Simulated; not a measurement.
Reaction (SMILES): COB(N)N -> [CH2]OB(N)N + H atom (the C-H bond at the site shown breaks; other sites are not compared here)
Geometries: B3LYP-D3(BJ)/def2-TZVP minima from the program, one conformer each, not searched for the lowest. Frequencies are from the program.

Quantity: bond dissociation energy (enthalpy at 298 K, with B3LYP-D3(BJ) rigid-rotor harmonic-oscillator terms), in kJ/mol. Cores are frozen in the correlated levels unless marked. Open shells are spin-unrestricted. Spin-orbit coupling is left out. Non-relativistic. CBS(X,Y): correlation extrapolated as X^-3; Hartree-Fock from the larger set.

CCSD(T)/CBS(cc-pVTZ,cc-pVQZ) gives 404.5 kJ/mol.

Another calculation gave 389.4 kJ/mol. Which level was it?
A) PBE-QIDH/def2-TZVPD
B) SVWN5/def2-TZVPD
C) revPBE/def2-TZVPD

A, PBE-QIDH/def2-TZVPD. The others give 372.8 (revPBE), 424.3 (SVWN5) kJ/mol.
